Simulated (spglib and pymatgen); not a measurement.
**Na2Ga2Se3: a form to analyse**

Space group C2/m (No. 12); a = 6.8604 Å, b = 11.8873 Å, c = 8.5827 Å, α = γ = 90.00°, β = 105.47°

```csv
atom,site,symmetry,x,y,z
Na,4g,2,0.0000,0.3357,0.0000
Na,2a,2/m,0.0000,0.0000,0.0000
Na,2d,2/m,0.0000,0.5000,0.5000
Ga,8j,1,0.0480,0.1668,0.6455
Se,8j,1,0.2429,0.1698,0.2371
Se,4i,m,0.2527,0.5000,0.2368
```

### Question
Which lines does a powder of this crystal give with Fe Kα radiation (λ = 1.93735 Å)?

### Answer
Simulated powder pattern, Fe Kα, λ = 1.93735 Å (kinematic, ideal powder, no thermal factors, no anomalous dispersion; the 30 strongest lines at most, above 1 %, up to 2θ = 90°):

| 2θ (°) | d (Å) | I/Imax (%) | hkl |
|---|---|---|---|
| 13.45 | 8.272 | 6.6 | (001) |
| 18.76 | 5.944 | 7.0 | (020) |
| 19.30 | 5.778 | 12 | (110) |
| 20.83 | 5.360 | 6.4 | (-1 1 1) |
| 27.09 | 4.136 | 35 | (002) |
| 33.12 | 3.399 | 12 | (130) |
| 33.13 | 3.398 | 6.2 | (-2 0 1) |
| 34.06 | 3.307 | 3.7 | (-1 3 1) |
| 37.65 | 3.002 | 100 | (131)+(-2 0 2) |
| 41.14 | 2.757 | 2.4 | (003) |
| 46.27 | 2.465 | 11 | (132)+(-2 0 3) |
| 49.79 | 2.301 | 7.6 | (-1 3 3) |
| 49.81 | 2.300 | 3.9 | (202) |
| 57.60 | 2.011 | 28 | (133)+(-2 0 4) |
| 58.54 | 1.981 | 16 | (060) |
| 58.56 | 1.981 | 31 | (-3 3 1) |
| 61.84 | 1.885 | 8.2 | (-1 3 4) |
| 61.86 | 1.885 | 4.0 | (203) |
| 65.66 | 1.787 | 6.0 | (062) |
| 65.67 | 1.787 | 6.1 | (-3 3 3) |
| 65.68 | 1.786 | 6.0 | (331) |
| 71.72 | 1.654 | 10 | (-2 6 2) |
| 71.75 | 1.653 | 5.3 | (400) |
| 75.91 | 1.575 | 4.6 | (-1 3 5) |
| 75.93 | 1.575 | 2.3 | (204) |
| 85.24 | 1.431 | 2.6 | (064)+(-3 3 5) |
| 86.53 | 1.413 | 2.5 | (-2 0 6) |
| 86.54 | 1.413 | 4.9 | (135) |
| 86.69 | 1.411 | 6.5 | (-2 6 4) |
| 86.73 | 1.411 | 3.3 | (402) |

Structure: Materials Project mp-1173753, relaxed with DFT. (spglib and pymatgen; tolerance 0.01 Å.)
